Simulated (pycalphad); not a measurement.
An equivalent pycalphad script:

```python
from pycalphad import Database, equilibrium, calculate, variables as v
import numpy as np
db = Database('COST507.tdb')
comps = ['CU', 'AL', 'VA']
phases = ['ALCU_DELTA', 'ALCU_EPSILON', 'ALCU_ETA', 'ALCU_PRIME', 'ALCU_THETA', 'ALCU_ZETA', 'BCC_A2', 'FCC_A1', 'GAMMA_D83', 'GAMMA_H', 'LIQUID']
eq = equilibrium(db, comps, phases, {v.X('AL'): 0.0023, v.T: np.arange(1500, 499, -40), v.P: 101325, v.N: 1}, output=['HM', 'SM'])
```

Computed with pycalphad from the COST 507 light-alloy database (1999), at 1 atm. The database dates from 1999; later assessments differ in places, in temperatures and in the compounds included. Amounts are mole fractions of atoms. Diffusion is slow at the low end, where real alloys seldom reach equilibrium.

Results at three of the temperatures:

```
T = 1380.00 K, P = 101325 Pa, N = 1 mol of atoms
G = -73542 J/mol, H = 43023 J/mol, S = 84.47 J/(mol K)  (SER reference)
chemical potentials (J/mol): Cu -73201, Al -221315
phase             fraction      x(Cu)      x(Al)
LIQUID              1.0000     0.9977     0.0023
```

```
T = 1300.00 K, P = 101325 Pa, N = 1 mol of atoms
G = -67421 J/mol, H = 27376 J/mol, S = 72.92 J/(mol K)  (SER reference)
chemical potentials (J/mol): Cu -67086, Al -212620
phase             fraction      x(Cu)      x(Al)
FCC_A1              1.0000     0.9977     0.0023
```

```
T = 900.00 K, P = 101325 Pa, N = 1 mol of atoms
G = -40265 J/mol, H = 15805 J/mol, S = 62.30 J/(mol K)  (SER reference)
chemical potentials (J/mol): Cu -39971, Al -167943
phase             fraction      x(Cu)      x(Al)
FCC_A1              1.0000     0.9977     0.0023
```

Changes of the phase set, refined by bisection:

```
T (K)   phases above  phases below
------  ------------  ------------
1357.9        liquid           fcc
```

FCC_A1 is fcc.
